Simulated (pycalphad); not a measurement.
An equivalent pycalphad script:

```python
from pycalphad import Database, equilibrium, calculate, variables as v
import numpy as np
db = Database('COST507.tdb')
comps = ['NI', 'CU', 'VA']
phases = ['FCC_A1', 'LIQUID']
eq = equilibrium(db, comps, phases, {v.X('CU'): 0.0162, v.T: np.arange(1900, 499, -25), v.P: 101325, v.N: 1}, output=['HM', 'SM'])
```

All values are pycalphad results on the COST 507 light-alloy database (1999) (1 atm), not direct measurements. These are 1990s assessments: newer ones move some temperatures and phases. Amounts are mole fractions of atoms. Kinetics are ignored, which matters at the lower temperatures.

Results at three of the temperatures:

```
T = 1175.00 K, P = 101325 Pa, N = 1 mol of atoms
G = -57546 J/mol, H = 27534 J/mol, S = 72.41 J/(mol K)  (SER reference)
chemical potentials (J/mol): Ni -57079, Cu -85908
phase             fraction      x(Ni)      x(Cu)
FCC_A1              1.0000     0.9838     0.0162
```

```
T = 1125.00 K, P = 101325 Pa, N = 1 mol of atoms
G = -53962 J/mol, H = 25869 J/mol, S = 70.96 J/(mol K)  (SER reference)
chemical potentials (J/mol): Ni -53519, Cu -80846
phase             fraction      x(Ni)      x(Cu)
FCC_A1              1.0000     0.9838     0.0162
```

```
T = 600.00 K, P = 101325 Pa, N = 1 mol of atoms
G = -21388 J/mol, H = 9247 J/mol, S = 51.06 J/(mol K)  (SER reference)
chemical potentials (J/mol): Ni -21223, Cu -31409
phase             fraction      x(Ni)      x(Cu)
FCC_A1              1.0000     0.9838     0.0162
```

Changes of the phase set, refined by bisection:

| T (°C) | phases above | phases below |
|---|---|---|
| 1450.2 | liquid | fcc + liquid |
| 1448.9 | fcc + liquid | fcc |

FCC_A1 is fcc.
